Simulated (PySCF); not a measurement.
Gas-phase reaction: Si(NH₂)₄ + 4 H → SiH₂(NH₂)₂ + 2 NH₃

Method: PySCF energies plus ideal-gas RRHO corrections (1 bar). † marks an energy on the PBE0/def2-TZVP geometry and frequencies; other levels use their own. CCSD(T) freezes the core. Open shells (unrestricted): H (multiplicity 2); the rest are closed-shell singlets. Si(NH₂)₄, SiH₂(NH₂)₂: computed as isolated molecules; such fragments, hydroxides, amides, oligomers or adducts are transient or little studied in the gas. CCSD(T) isn't extrapolated to the basis-set limit.

CCSD(T)/def2-SVP† gives ΔH°(298 K) = -722 kJ.

Task: What do PBE0/def2-SVP†, ωB97M-V/def2-TZVP†, PBE/def2-SVP give?

Result: PBE0/def2-SVP†: -708 kJ; ωB97M-V/def2-TZVP†: -727 kJ; PBE/def2-SVP: -711 kJ. For scale, ΔH°(298 K) is -722 kJ at this level, -727 kJ at ωB97M-V/def2-TZVP†, and runs from -968 to -539 kJ over the 18 levels computed.
